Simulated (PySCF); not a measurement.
Gas-phase reaction: GeF4 + 3 GeH4 ⇌ 4 GeH3F

Computed with PySCF and rigid-rotor harmonic-oscillator thermochemistry at 1 bar. † marks an energy on the PBE0/def2-TZVP geometry and frequencies; other levels use their own. MP2 freezes the core. All species are closed-shell singlets. Ge: all electrons, no relativistic terms. MP2 isn't extrapolated to the basis-set limit.

MP2/def2-SVP† gives ΔH°(298 K) = 50 kJ.

### Question
What do PBE0/def2-TZVP, MP2/def2-TZVPP†, HF/def2-TZVP† give?

### Answer
PBE0/def2-TZVP: 30 kJ; MP2/def2-TZVPP†: 40 kJ; HF/def2-TZVP†: 22 kJ. For scale, ΔH°(298 K) is 50 kJ at this level, 30 kJ at ωB97M-V/def2-TZVP†, and runs from -144 to 50 kJ over the 20 levels computed.
